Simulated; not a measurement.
## Structural relaxation of random alloy of the polar orthorhombic (Pca2_1) HfO2 with Si on Hf sites line, x = 0.25 (96 atoms)

Wanted: the relaxed structure of random alloy of the polar orthorhombic (Pca2_1) HfO2 with Si on Hf sites line, x = 0.25 (96 atoms) and its electronic structure.

Program: an electronic-structure code. Level of theory: Kohn-Sham DFT, PBE, PAW (set soft_2), plane waves. Results are calculated unless marked as measured.

## (1) The structure

The cell holds 96 atoms: 24 Hf, 64 O and 8 Si. Its edges and angles: a = 10.356 Å, b = 9.923 Å, c = 9.982 Å, α = 90.0°, β = 90.0°, γ = 90.0°. It derives from HfO2 (polar orthorhombic (Pca2_1) HfO2 with Si on Hf sites) and SiO2, repeated 2×2×2. Polar orthorhombic (Pca2_1) HfO2 with Si on Hf sites: 96 atoms, 8 of 32 Hf sites given to Si at random, cell and internal coordinates interpolated linearly between the end members (Vegard's rule); not relaxed, displaced by a Gaussian of 0.02 Å. Lattice constants are starting values near those of PBE.

Limits known from the start: The host structure and its lattice constant were typed by rule, without a check against the phase diagram. No spin–orbit coupling is included, so levels derived from the heavy atoms are approximate.

## (2) Single point at the start

The forces at the start show how far the geometry lies from a minimum of this functional.

File input.yaml:

```yaml
crystal:
  lattice:
    - [10.35555, 0.0, 0.0]
    - [0.0, 9.92325, 0.0]
    - [0.0, 0.0, 9.9822]
  atoms:
    - { symbol: Hf, position: [0.01864, 0.13127, 0.12894] }
    - { symbol: Hf, position: [0.48243, 0.36924, 0.37539] }
    - { symbol: Hf, position: [0.26887, 0.36597, 0.13064] }
    - { symbol: Hf, position: [0.23402, 0.13545, 0.37587] }
    - { symbol: O, position: [0.17938, 0.03023, 0.05527] }
    - { symbol: O, position: [0.31788, 0.46865, 0.30124] }
    - { symbol: O, position: [0.43008, 0.47017, 0.05079] }
    - { symbol: O, position: [0.07221, 0.03282, 0.30401] }
    - { symbol: O, position: [0.36524, 0.23062, 0.00425] }
    - { symbol: O, position: [0.13469, 0.26746, 0.25556] }
    - { symbol: O, position: [0.11216, 0.2672, 0.00312] }
    - { symbol: O, position: [0.38487, 0.23065, 0.25447] }
    - { symbol: Si, position: [0.01334, 0.13297, 0.63333] }
    - { symbol: Hf, position: [0.48593, 0.36711, 0.87822] }
    - { symbol: Hf, position: [0.26406, 0.37091, 0.6301] }
    - { symbol: Hf, position: [0.23327, 0.13288, 0.88421] }
    - { symbol: O, position: [0.18023, 0.03224, 0.5536] }
    - { symbol: O, position: [0.31932, 0.4667, 0.8023] }
    - { symbol: O, position: [0.4296, 0.47018, 0.55468] }
    - { symbol: O, position: [0.0718, 0.03158, 0.80477] }
    - { symbol: O, position: [0.36204, 0.23453, 0.50553] }
    - { symbol: O, position: [0.13592, 0.26898, 0.75435] }
    - { symbol: O, position: [0.11569, 0.27106, 0.50888] }
    - { symbol: O, position: [0.3838, 0.22909, 0.75349] }
    - { symbol: Hf, position: [0.01581, 0.63427, 0.13063] }
    - { symbol: Si, position: [0.48059, 0.86688, 0.38166] }
    - { symbol: Hf, position: [0.26594, 0.86904, 0.12955] }
    - { symbol: Hf, position: [0.23411, 0.63288, 0.38082] }
    - { symbol: O, position: [0.18038, 0.53124, 0.05166] }
    - { symbol: O, position: [0.32073, 0.96925, 0.30526] }
    - { symbol: O, position: [0.43232, 0.96937, 0.05225] }
    - { symbol: O, position: [0.06877, 0.53185, 0.30315] }
    - { symbol: O, position: [0.36284, 0.73209, 0.00326] }
    - { symbol: O, position: [0.13785, 0.7671, 0.25695] }
    - { symbol: O, position: [0.11428, 0.7692, 0.00231] }
    - { symbol: O, position: [0.38683, 0.73349, 0.25259] }
    - { symbol: Si, position: [0.01499, 0.63257, 0.62725] }
    - { symbol: Si, position: [0.48511, 0.86921, 0.87828] }
    - { symbol: Hf, position: [0.26618, 0.86486, 0.62992] }
    - { symbol: Si, position: [0.23138, 0.63476, 0.88082] }
    - { symbol: O, position: [0.17995, 0.52944, 0.55555] }
    - { symbol: O, position: [0.3238, 0.96526, 0.80548] }
    - { symbol: O, position: [0.43314, 0.96968, 0.5506] }
    - { symbol: O, position: [0.07167, 0.53064, 0.80179] }
    - { symbol: O, position: [0.36112, 0.73311, 0.50609] }
    - { symbol: O, position: [0.1353, 0.76905, 0.75221] }
    - { symbol: O, position: [0.11505, 0.76809, 0.50413] }
    - { symbol: O, position: [0.3863, 0.73375, 0.756] }
    - { symbol: Hf, position: [0.51652, 0.13278, 0.13016] }
    - { symbol: Hf, position: [0.98569, 0.36797, 0.38137] }
    - { symbol: Hf, position: [0.7649, 0.36259, 0.13208] }
    - { symbol: Hf, position: [0.73872, 0.13339, 0.3798] }
    - { symbol: O, position: [0.67974, 0.03076, 0.05303] }
    - { symbol: O, position: [0.81783, 0.46796, 0.301] }
    - { symbol: O, position: [0.93048, 0.4684, 0.05399] }
    - { symbol: O, position: [0.56966, 0.03299, 0.30343] }
    - { symbol: O, position: [0.86773, 0.22818, 0.0032] }
    - { symbol: O, position: [0.63824, 0.2731, 0.254] }
    - { symbol: O, position: [0.61358, 0.26754, 0.00717] }
    - { symbol: O, position: [0.88595, 0.23337, 0.25386] }
    - { symbol: Hf, position: [0.51304, 0.13313, 0.63101] }
    - { symbol: Hf, position: [0.987, 0.36728, 0.87876] }
    - { symbol: Hf, position: [0.76659, 0.36799, 0.63056] }
    - { symbol: Hf, position: [0.73436, 0.13484, 0.88074] }
    - { symbol: O, position: [0.68368, 0.03324, 0.55432] }
    - { symbol: O, position: [0.81686, 0.47021, 0.80384] }
    - { symbol: O, position: [0.93157, 0.47111, 0.5522] }
    - { symbol: O, position: [0.57159, 0.02987, 0.80692] }
    - { symbol: O, position: [0.86093, 0.22845, 0.50119] }
    - { symbol: O, position: [0.63478, 0.26574, 0.75842] }
    - { symbol: O, position: [0.61287, 0.26529, 0.50673] }
    - { symbol: O, position: [0.88537, 0.22951, 0.75625] }
    - { symbol: Hf, position: [0.5167, 0.63162, 0.13282] }
    - { symbol: Hf, position: [0.98475, 0.87076, 0.38101] }
    - { symbol: Si, position: [0.76851, 0.86772, 0.12756] }
    - { symbol: Hf, position: [0.73923, 0.6314, 0.3796] }
    - { symbol: O, position: [0.67865, 0.53059, 0.05349] }
    - { symbol: O, position: [0.82039, 0.97033, 0.30659] }
    [... 12 atom lines left out ...]
    - { symbol: O, position: [0.93161, 0.97211, 0.55452] }
    - { symbol: O, position: [0.57171, 0.52923, 0.80126] }
    - { symbol: O, position: [0.86072, 0.73448, 0.50399] }
    - { symbol: O, position: [0.6392, 0.76642, 0.75362] }
    - { symbol: O, position: [0.61368, 0.76986, 0.50462] }
    - { symbol: O, position: [0.88691, 0.73203, 0.75486] }
kpoints:
  mp_grid: { grid: [2, 2, 2] }
hamiltonian:
  xc: pbe
scf:
  occupations: { method: fermi_dirac, width: 0.025 }
output:
  forces: true
```

On the command line:

```console
dft run input.yaml --threads 5 --pin off --max-ram 76800MiB --backend cuda --events-out ev --progress --plain --runs-dir out
```

Numbers of over 12 decimals in the logs are rounded to 6 here.

Output:

```text
Engine: dft, x86_64-unknown-linux-gnu
Pseudopotentials: kind: paw
Pseudopotential: Hf, paw, valence charge 26, recommended cutoff 420 eV (normal), Hf.paw
Pseudopotential: O, paw, valence charge 6, recommended cutoff 420 eV (normal), O.paw
Pseudopotential: Si, paw, valence charge 4, recommended cutoff 420 eV (normal), Si.paw
[... 5 lines on functional and potentials left out ...]
concurrent solve slots: 4 of 5 are kept, ahead of what memory takes: no pass of the eigensolver takes more rounds on 4
device memory: the entry about to start is reckoned to put 16.7 GiB on a device that reports 57.3 GiB free
GPU FFT provider: cuFFT
GPU libraries: cuBLAS 13.8.2, cuFFT 12.4.0, cuSOLVER 12.3.4
Crystal: 96 atoms, lattice volume = 1025.778 Å³
Basis set: ecut = 420 eV, 20019 PW (Γ), exchange–correlation on 144×144×144 points (8 copies of the dense FFT grid, shifted against one another)
Bands: 616, of which v1, the nominal top of the filled ones, is band 520 counted from 1 (519 counted from 0)
Symmetry: 1 space group operations
Space group: P1 (ITA 1), of the structure as read, at distance tolerance 1.0e-4 Å
k-points: 8
[... 7 lines on functional and potentials left out ...]
Initial density: superposition of atomic densities (neutral atoms: chi_scale 0, normalization atom), corrected by the library's trained network
Initial wavefunctions: pseudopotential atomic-orbital guess
GPU buffer pool allocated for 373248 grid points (all kernels)
GPU transforms: local potential and band sums: pruned to the plane-wave sphere, on 72×72×72
Functional: x = pbe(κ = 0.804, μ = 0.219515), c = pbe(β = 0.066725)
SCF iter   1: F=—  HF=-418834.219458 eV  |F-HF|=—  |Δ(HF+E_count)|=         —  Δρ=4.84e-3  dr2=2.71e-1  ethr=1.77e-3  ⟨swp⟩=6.0  Hψ=15411  notcnv=0  defer=636
preconditioner: auto → Resta (q_TF=auto, 2.735 Å⁻¹)  ε∞=5.6  [insulator: Δε(μ)=2.244 eV  Ē_g=17.080 eV  σ=0.025 eV  W_gap=1.00  n_scr=360 (ndim 8)  ℏωp=36.5 eV  f_vac=0.028  D(μ)=0.00/eV (n_scr^D=0)  ε∞_Penn≈5.6]
SCF iter   2: F=—  HF=-418834.187977 eV  |F-HF|=—  |Δ(HF+E_count)|=   3.15e-2  Δρ=2.47e-3  dr2=5.07e-2  ethr=2.61e-5  ⟨swp⟩=2.0  Hψ=9099  notcnv=0  defer=704
SCF iter   3: F=—  HF=-418834.190731 eV  |F-HF|=—  |Δ(HF+E_count)|=   2.75e-3  Δρ=1.05e-3  dr2=1.48e-2  ethr=4.87e-6  ⟨swp⟩=2.0  Hψ=6952  notcnv=0  defer=600
automatic band count: iteration 3 solves 603 bands in place of 616: the levels show a gap, and the empty bands left out lie too high to hold charge; the band table lists the bands solved (type scf.n_extra_bands for more)
SCF iter   4: F=—  HF=-418834.194198 eV  |F-HF|=—  |Δ(HF+E_count)|=   3.47e-3  Δρ=3.32e-4  dr2=1.18e-3  ethr=1.42e-6  ⟨swp⟩=2.0  Hψ=7551  notcnv=0  defer=600
SCF iter   5: F=—  HF=-418834.185009 eV  |F-HF|=—  |Δ(HF+E_count)|=   9.19e-3  Δρ=2.02e-4  dr2=3.85e-4  ethr=1.14e-7  ⟨swp⟩=2.0  Hψ=7616  notcnv=0  defer=600
SCF iter   6: F=—  HF=-418834.185023 eV  |F-HF|=—  |Δ(HF+E_count)|=   1.44e-5  Δρ=5.57e-5  dr2=2.81e-5  ethr=3.70e-8  ⟨swp⟩=2.0  Hψ=7616  notcnv=0  defer=600
SCF iter   7: F=—  HF=-418834.192071 eV  |F-HF|=—  |Δ(HF+E_count)|=   7.05e-3  Δρ=3.10e-5  dr2=8.15e-6  ethr=2.70e-9  ⟨swp⟩=2.0  Hψ=8376  notcnv=0  defer=600
SCF iter   8: F=—  HF=-418834.192072 eV  |F-HF|=—  |Δ(HF+E_count)|=   1.33e-6  Δρ=1.02e-5  dr2=9.74e-7  ethr=7.83e-10  ⟨swp⟩=2.0  Hψ=8384  notcnv=0  defer=600
SCF iter   9: F=—  HF=-418834.192072 eV  |F-HF|=—  |Δ(HF+E_count)|=   3.92e-7  Δρ=6.84e-6  dr2=4.25e-7  ethr=9.37e-11  ⟨swp⟩=2.0  Hψ=7616  notcnv=0  defer=600
SCF iter  10: F=-418834.192072 eV  HF=-418834.192072 eV  |F-HF|=3.03e-9  |Δ(HF+E_count)|=   3.02e-8  Δρ=2.14e-6  dr2=4.11e-8  ethr=9.62e-12  ⟨swp⟩=2.1  Hψ=16620  notcnv=0
SCF 1 converged in 10 iterations: F = -418834.192072 eV  dr2 = 4.11e-8
  greatest PAW one-centre occupation: 0.999 electrons in one spin orbital (limit 2), on the Hf atom at site 72 (counted from 0), in its partial waves of l = 0
SCF converged after 10 iterations
Free energy (F): -418834.192072 eV
Harris-Foulkes:  -418834.192072 eV  (|F-HF|=3.03e-9)
Internal energy: -418834.192072 eV  (E = F + TS)
E sigma→0 (E₀):  -418834.192072 eV
Fermi energy:    14.567000 eV
--- Per-component energies (eV) ---
  E_band       = 229.017879
  E_kinetic    = 21717.775859
  E_local      = -171158.285330  (includes V_loc(G=0)·N_el)
  E_nonlocal   = -26584.031617
  E_hartree    = 78604.738750
  E_xc         = -12377.882974
  E_vxc        = -12811.230405  (∫ρ·V_xc dr)
  E_paw        = -180486.897503  (= ΣΔE_a)
  E_vpaw       = 31855.176296  (= ΣTr[D̂ρ^β])
  E_aug_tail   = 0.158251  (compensation charges beyond the density's cutoff)
  E_ewald      = -128549.767507
  E_smearing   = -0.000000  (= −TS)
  E_closure    = -0.000000  (closes the sum)
  Σ components = -418834.192072   (vs F -418834.192072, Δ=0.00e0)
--- Forces (eV/Å), atoms counted from 1 ---
  atom   1  Hf    -1.21504950     0.49847923    -0.08635399
  atom   2  Hf     0.78034344    -1.04222913     1.44974033
  atom   3  Hf    -0.40592704     0.44276949    -1.24116436
  atom   4  Hf     0.43820248    -0.17170709     1.67664444
  atom   5  O     -0.03700301     0.49802024     0.08993120
  atom   6  O      0.05567915    -0.00435776     0.27034362
  atom   7  O     -0.14371162    -0.60341564     0.45519467
  atom   8  O     -0.25796103    -0.21262842    -0.14347861
  atom   9  O     -0.00877821     0.04384204     0.35747679
  atom  10  O     -0.07400745     0.62515845    -0.29977332
  atom  11  O      0.81920418     0.01037119     0.58138576
  atom  12  O     -0.16352230     0.12148932    -0.10755039
  atom  13  Si     0.86787923    -1.31270266     0.40859771
  atom  14  Hf    -0.45426588     0.16443614    -0.19437281
[...]
atom  95  O     -3.33061469    -0.22244130    -0.65332319
  atom  96  O      2.91709228    -0.18434352    -0.58851047
  max |Σ_I F_I| component: 1.39e-4 eV/Å
```

Wall time 5.1 s (1 × NVIDIA H100 80GB HBM3 with 5 threads of AMD EPYC 7R13 (Zen 3), shared host); peak memory 1.4 GiB.

That memory is the host's; the program planned up to 16.7 GiB on the GPU.

Read from the output:

```yaml
free_energy: -418834.1921 eV
free_energy_per_atom: -4362.8562 eV/atom
scf_cycles: 10
r_m_s_force_component: 1.121 eV/Å
longest_force: 3.704 eV/Å
fermi_energy: 14.57 eV
```

The r.m.s. force component of 1.1 eV/Å sets the starting point.

Length of the force by element:

```csv
element,coordination,atoms,mean length of the force (eV/Å),spread,least,most
Hf,all,24,1.12,0.480,0.148,1.95
O,all,64,1.89,1.11,0.191,3.70
Si,all,8,1.52,0.328,0.806,1.91
```

[end of part 1 of 4]

[Logs are printed without paths, hosts, clocks, repeated set-up lines and the standing remarks that a program may print on its own settings, such as how far it seeks lower states.]

[Hosts, paths, dates, database ids (printed as entryN), source tags and the programs' standing remarks are cut or masked in the printed files.]
